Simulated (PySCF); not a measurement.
AlCl2, SMILES [Cl][Al+][Cl], charge +1. Atoms are numbered in the order given.

```xyz
3

Al     0.0000     0.0000     0.0000
Cl     0.0000     0.0000    -1.9927
Cl     0.0000     0.0000     1.9927
```
Charge +1, spin multiplicity 1.

The structure is a stationary point at ωB97X-D3(BJ)/def2-TZVP. The multiplicity is an assumed one; other spin states were not compared. The isomer is the one that the SMILES or the coordinates give; other isomers of the formula were not compared.

Level of theory: M06-2X/def2-TZVPD (PySCF).

The molecule is in vacuum.

```
Quantity                                                          Result
------------------------------------------------  ----------------------
total energy                                         -1162.62788 hartree
point group                                                          D∞h
highest occupied level                                         -17.24 eV
lowest empty level                                              -8.12 eV
orbital gap                                                      9.12 eV
dipole moment about the centre of nuclear charge                  0.00 D
mean static polarisability                          42.2 bohr³ (6.25 Å³)
polarisability, principal values                  33.2, 33.2, 60.1 bohr³
```
